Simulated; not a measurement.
**Converging the plane-wave cutoff: GeIr (Pm, 8 atoms in the cell)**

```xyz
8
Lattice="5.5548 0.0000 0.0000 0.0000 3.5745 0.0000 0.0000 0.0000 6.2574" Properties=species:S:1:pos:R:3 pbc="T T T"
Ge     4.4791     2.6809     3.6718
Ge     1.0757     0.8936     2.6356
Ge     3.8531     0.8936     0.4931
Ge     1.7017     2.6809     5.7643
Ir     5.5424     2.6809     1.3107
Ir     0.0124     0.8936     4.9467
Ir     2.7898     0.8936     4.4393
Ir     2.7650     2.6809     1.8180
```

Method: PBEsol, default PAW files made with PBE (plane waves).

Base settings: basis.ecutwfc = 30.9 Ry; kpoints.mp_grid.grid = 2 5 2; hamiltonian.xc = pbesol; hamiltonian.pseudopotentials = {kind: paw} (the program's default PAW files); scf.occupations.method = fermi_dirac; scf.occupations.width = 0.0073 Ry.

The second cell is the first with its lattice scaled by 0.98.

The mesh stays at the base's, so the ladder's end is converged at best in this setting alone.

The first pressure column holds the program's estimate of the finite-basis (Pulay) stress, which hides part of the cutoff error; the other is without it.

Only quantities that move along the ladder and can be compared are tabulated.

The count of work is k-points × plane waves × bands × iterations; it is no time. 

The starting cell comes from a database of computed structures (which also holds hypothetical and non-ambient phases and stackings), without a prior relaxation at this level. Its lattice was rescaled by up to half a per cent. One atom was moved a little off its site on purpose. Spin polarisation is off. Without a gap this mesh is coarse (it stands for a supercell whose shortest vector is 11 Å).

| basis.ecutwfc | free energy less the last step's (meV/atom) | energy of the compressed cell less the first (meV/atom) | pressure (GPa) | pressure without the Pulay estimate (GPa) | largest difference of a force vector from the last step's (eV/Å) | count of work / last |
|---|---|---|---|---|---|---|
| 10.7 Ry | 53734.59 | 32.22 | 7.63 | -1688.54 | 0.451 | 0.079 |
| 12.5 Ry | 24503.53 | -134.39 | 1.55 | -929.21 | 1.647 | 0.089 |
| 14 Ry | 12356.25 | 328.12 | -5.50 | -552.23 | 0.534 | 0.11 |
| 15.4 Ry | 6517.20 | -124.20 | -5.90 | -336.79 | 0.330 | 0.12 |
| 16.9 Ry | 3094.65 | -2.30 | -4.99 | -186.37 | 0.146 | 0.13 |
| 18.4 Ry | 1419.73 | 29.57 | -2.70 | -98.95 | 0.101 | 0.14 |
| 21.7 Ry | 200.55 | 45.49 | -0.17 | -19.78 | 0.036 | 0.16 |
| 24.6 Ry | 25.62 | 39.22 | -0.44 | -3.74 | 0.004 | 0.19 |
| 27.9 Ry | 3.36 | 38.46 | -0.55 | -0.74 | 0.001 | 0.23 |
| 30.9 Ry | 2.21 | 38.30 | -0.57 | -0.63 | 0.000 | 0.26 |
| 33.8 Ry | 1.29 | 38.28 | -0.58 | -0.65 | 0.000 | 0.31 |
| 37.1 Ry | 0.52 | 38.24 | -0.58 | -0.62 | 0.000 | 0.36 |
| 41.5 Ry | 0.23 | 38.22 | -0.58 | -0.59 | 0.000 | 0.42 |
| 46.3 Ry | 0.15 | 38.21 | -0.59 | -0.59 | 0.000 | 0.49 |
| 54 Ry | 0.06 | 38.21 | -0.59 | -0.59 | 0.000 | 0.62 |
| 61.7 Ry | 0.03 | 38.20 | -0.59 | -0.59 | 0.000 | 0.76 |
| 74.2 Ry | 0.00 | 38.20 | -0.59 | -0.59 | 0.000 | 1.0 |

Coarsest basis.ecutwfc that holds the free energy within 5 meV/atom of the last step, with all finer ones: 27.9 Ry, at 0.23 of the last step's count of work; the step before is off by 26 meV/atom.

Coarsest basis.ecutwfc that holds the pressure without the Pulay estimate within 0.2 GPa of the last step, with all finer ones: 27.9 Ry, at 0.23 of the last step's count of work; the step before is off by 3.2 GPa.

Coarsest basis.ecutwfc that holds the energy of the compressed cell less the first within 0.2 meV/atom of the last step, with all finer ones: 30.9 Ry, at 0.26 of the last step's count of work; the step before is off by 0.26 meV/atom.

The energy difference between the two cells stays within 1 meV/atom of the last step's from 27.9 Ry on, the total only from 37.1 Ry on: much of the error is common to both cells and cancels.

At the lowest cutoff the pressure without the Pulay estimate lies 1690 GPa under the last step's, the usual sign of Pulay stress in an incomplete plane-wave basis.

Keys are those of the program.
